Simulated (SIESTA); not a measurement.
Input and output of a self-consistent single point for the (001) slab of Hf (cut from a parent of space group no. 194; 4 atoms in the cell) (SIESTA).

Method: GGA PBE, numerical atomic orbitals TZP, PseudoDojo PBE standard norm-conserving potentials (rewritten from UPF to PSML) run with SIESTA 5.4.2.

```xyz
4
Lattice="3.1822 0.0000 0.0000 -1.5911 2.7558 0.0000 0.0000 0.0000 17.6789" Properties=species:S:1:pos:R:3 pbc="T T T"
Hf    -0.0038     0.0690    12.6964
Hf    -0.0566    -0.0651     7.5216
Hf     0.1402     1.8509     4.9527
Hf     1.5113     0.9011    10.1871
```

Reference input (self-consistent single point, DFT, GGA PBE, numerical atomic orbitals TZP, PseudoDojo PBE standard norm-conserving potentials (rewritten from UPF to PSML)): XC.functional = GGA; XC.authors = PBE; potentials = PseudoDojo PBE standard; PAO.BasisSize = TZP; PAO.EnergyShift = 0.005 Ry; MeshCutoff = 300 Ry; kgrid.MonkhorstPack = 10 10 1; OccupationFunction = MP; OccupationMPOrder = 0; ElectronicTemperature = 100 meV; MaxSCFIterations = 150; SCF.Mixer.Method = Broyden. This run's input differs from it in these lines:

```diff
@@ -27,3 +27,3 @@
 PAO.EnergyShift              0.005 Ry
-MeshCutoff                   300 Ry
+MeshCutoff                   150 Ry
 %block kgrid.MonkhorstPack
```

Output (repeated stretches shortened):

```
        iscf     Eharris(eV)        E_KS(eV)     FreeEng(eV)     dDmax    Ef(eV) dHmax(eV)
   scf:    1    -6095.473355    -6126.018746    -6126.049562  1.635993 -3.465161 15.427624
   scf:    2    -5374.955226    -5909.726572    -5909.743902  0.609944 -2.970763 88.268111
   scf:    3    -6177.128713    -6132.458846    -6132.489687  0.563194 -3.441466 15.097767
   scf:    4    -6132.734623    -6133.616689    -6133.642133  0.027026 -3.480957 11.415333
   scf:    5    -6136.115985    -6135.167008    -6135.195533  0.027381 -3.546939  8.070189
   [... 13 lines left out ...]
   scf:   19    -6136.510561    -6136.510562    -6136.545014  0.000019 -3.896480  0.002488
   scf:   20    -6136.510564    -6136.510563    -6136.545014  0.000038 -3.896477  0.003211
   scf:   21    -6136.510563    -6136.510564    -6136.545014  0.000037 -3.896480  0.002986
   scf:   22    -6136.510564    -6136.510564    -6136.545014  0.000016 -3.896509  0.000891
SCF Convergence by DM+H criterion
max |DM_out - DM_in|         :     0.0000158665
max |H_out - H_in|      (eV) :     0.0008910715
SCF cycle converged after 22 iterations

Using DM_out to compute the final energy and forces

siesta: E_KS(eV) =            -6136.5106

siesta: E_KS - E_eggbox =     -6136.5106

siesta: Atomic forces (eV/Ang):
     1   -0.122223   -0.133842   -0.563191
     2    0.263981    0.161622   -0.525756
     3   -0.269516   -0.119704    0.681318
     4    0.127224    0.091220    0.407693
   Tot   -0.000534   -0.000705    0.000064
   Max    0.681318
   Res    0.349302    sqrt( Sum f_i^2 / 3N )
   Max    0.681318    constrained

Stress tensor Voigt[x,y,z,yz,xz,xy] (kbar):       21.35       26.54       36.69        1.46       -4.12       -5.15
(Free)E + p*V (eV/cell)    -6139.2732
   [... lines left out ...]
siesta: FreeEng =     -6136.545014
   [... lines left out ...]

siesta: Cell volume =        155.035238 Ang**3

siesta: Pressure (static):
siesta:                Solid            Molecule  Units
siesta:          -0.00019166         -0.00010744  Ry/Bohr**3
siesta:          -0.01759749         -0.00986506  eV/Ang**3
siesta:         -28.19428081        -15.80557009  kBar

siesta: Electric dipole (a.u.)  =   -0.000000   -0.000000    0.014960
siesta: Electric dipole (Debye) =   -0.000000   -0.000000    0.038025
```

The run converged in 22 iterations. Against the reference run the free energy drops by 2.7 meV/atom and the largest force stays at 0.742 eV/Å.

The starting cell was generated: these elements placed on a structure prototype, without a prior relaxation; it need not be a known phase or ordering of this composition. The slab is cut from that crystal, and its faces are unrelaxed. Its atoms were displaced at random. Values carry the incompleteness of an atom-centred basis.

Cost on one core of a shared machine: roughly 30 s.
